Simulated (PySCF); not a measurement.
Gas-phase reaction: SiH2(NH2)2 + c-Si3H6 ⇌ N2 + 4 SiH3

Energies from PySCF, thermal terms from the rigid-rotor harmonic-oscillator model, ideal gas at 1 bar. † marks an energy on the PBE0/def2-TZVP geometry and frequencies; other levels use their own. MP2 and CCSD(T) freeze the core. 6-31G* has spherical d functions here. Open shells (unrestricted): SiH3 (multiplicity 2); the rest are closed-shell singlets. B3LYP is the form with VWN-RPA correlation. No R ln 2 is added for the mirror-image form of SiH2(NH2)2. SiH2(NH2)2, c-Si3H6: computed as isolated molecules; such fragments, hydroxides, amides, oligomers or adducts are transient or little studied in the gas. MP2 isn't extrapolated to the basis-set limit; its ΔH°(298 K) is 551.4 kJ in def2-SVP and 653.6 kJ in def2-TZVPP. CCSD(T) isn't extrapolated to the basis-set limit; its ΔH°(298 K) is 535.7 kJ in def2-SVP and 635.5 kJ in def2-TZVPP. The harmonic model lacks anharmonicity and excited electronic states, which grow with temperature; levels with a mode under 35 cm⁻¹ are left out. Internal rotation in SiH2(NH2)2 is treated as a harmonic vibration of one conformer, which makes the entropy rough.

ΔH° and ΔS° at 298 K: B3LYP/def2-TZVP† 606 kJ, 462 J/K; CCSD(T)/def2-SVP† 536 kJ, 462 J/K; HF/6-31G* 368 kJ, 474 J/K; MP2/def2-SVP† 551 kJ, 462 J/K.

Problem. With the heat capacities included, give log10 K (1 bar) at 500, 1400, 1800, 2000, 2500 K from B3LYP/def2-TZVP†, CCSD(T)/def2-SVP†, HF/6-31G*, MP2/def2-SVP†.

Solution. 
```csv
T (K),B3LYP/def2-TZVP†,CCSD(T)/def2-SVP†,HF/6-31G*,MP2/def2-SVP†
500,-39.2,-31.9,-13.7,-33.5
1400,0.6,3.2,10.2,2.6
1800,5.3,7.4,12.9,6.9
2000,6.9,8.8,13.9,8.4
2500,9.8,11.2,15.5,10.9
```
